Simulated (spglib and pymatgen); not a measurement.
## La6WO12: a form to analyse

```yaml
crystal:
  lattice:
    - [5.14870, 2.97260, 3.30803]
    - [-5.14870, 2.97260, 3.30803]
    - [0.00000, -5.94521, 3.30803]
  atoms:
    - { symbol: La, position: [0.30400, 0.60717, 0.14321] }
    - { symbol: La, position: [0.69600, 0.39283, 0.85679] }
    - { symbol: La, position: [0.14321, 0.30400, 0.60717] }
    - { symbol: La, position: [0.85679, 0.69600, 0.39283] }
    - { symbol: La, position: [0.60717, 0.14321, 0.30400] }
    - { symbol: La, position: [0.39283, 0.85679, 0.69600] }
    - { symbol: W, position: [0.00000, 0.00000, 0.00000] }
    - { symbol: O, position: [0.28215, 0.97043, 0.06727] }
    - { symbol: O, position: [0.71785, 0.02957, 0.93273] }
    - { symbol: O, position: [0.06727, 0.28215, 0.97043] }
    - { symbol: O, position: [0.93273, 0.71785, 0.02957] }
    - { symbol: O, position: [0.97043, 0.06727, 0.28215] }
    - { symbol: O, position: [0.02957, 0.93273, 0.71785] }
    - { symbol: O, position: [0.55866, 0.82314, 0.40548] }
    - { symbol: O, position: [0.44134, 0.17686, 0.59452] }
    - { symbol: O, position: [0.40548, 0.55866, 0.82314] }
    - { symbol: O, position: [0.59452, 0.44134, 0.17686] }
    - { symbol: O, position: [0.82314, 0.40548, 0.55866] }
    - { symbol: O, position: [0.17686, 0.59452, 0.44134] }
```

**Question.** Convert this structure to an XYZ file.

**Answer.** 
```xyz
19
Lattice="5.1487 2.9726 3.3080 -5.1487 2.9726 3.3080 0.0000 -5.9452 3.3080" Properties=species:S:1:pos:R:3 pbc="T T T"
La    -1.5609     1.8571     3.4879
La     1.5609    -1.8571     6.4362
La    -0.8279    -2.2804     3.4879
La     0.8279     2.2804     6.4362
La     2.3888     0.4232     3.4879
La    -2.3888    -0.4232     6.4362
W      5.1487     2.9726     3.3080
O     -3.5437     3.3235     4.3661
O      3.5437    -3.3235     5.5580
O     -1.1064    -4.7307     4.3661
O      1.1064     4.7307     5.5580
O      4.6501     1.4072     4.3661
O     -4.6501    -1.4072     5.5580
O     -1.3617     1.6969     5.9124
O      1.3617    -1.6969     4.0117
O     -0.7887    -2.0277     5.9124
O      0.7887     2.0277     4.0117
O      2.1504     0.3309     5.9124
O     -2.1504    -0.3309     4.0117
```

Structure: Materials Project mp-755135, relaxed with DFT. (spglib and pymatgen; tolerance 0.01 Å.)
